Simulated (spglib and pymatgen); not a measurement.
**ZrSnRh in P-62m**

Space group P-62m (No. 189); a = b = 7.346 Å, c = 3.672 Å, α = β = 90.00°, γ = 120.00°

| atom | site | symmetry | x | y | z |
|---|---|---|---|---|---|
| Zr | 3g | m2m | 0.3976 | 0.3976 | 0.5000 |
| Sn | 3f | m2m | 0.0000 | 0.2671 | 0.0000 |
| Rh | 2c | -6.. | 0.3333 | 0.6667 | 0.0000 |
| Rh | 1b | -62m | 0.0000 | 0.0000 | 0.5000 |

Task: Do the factor-group analysis of the Γ-point phonons.

Result: Point group -6m2, 9 atoms in the primitive cell, 27 modes. Γ = 2A1' + 2A2' + 7E' + A1'' + 4A2'' + 2E''. Acoustic: E' + A2''. IR active: 6E' + 3A2''. Raman active: 2A1' + 6E' + 2E''. Silent: 2A2' + A1''. (Labels as in phonopy's character tables, standard setting.)

Task: Can this crystal be polar, piezoelectric or chiral, and how many independent tensor components has it?

Result: 
| Property | Value |
|---|---|
| Point group | -6m2 |
| Centre of inversion | no |
| Chiral (Sohncke) group | no |
| Spontaneous polarisation | forbidden |
| Dielectric tensor | 2 independent; non-zero ε11, ε22, ε33 |
| Piezoelectric tensor | 1 independent; non-zero d11, d12, d26 |
| Elastic tensor | 5 independent; non-zero C11, C12, C13, C22, C23, C33, C44, C55, C66 |

(Cartesian frame: a along x, b in the xy plane; Voigt indices.)

Structure: Materials Project mp-1080815, relaxed with DFT. (spglib and pymatgen; tolerance 0.01 Å.)
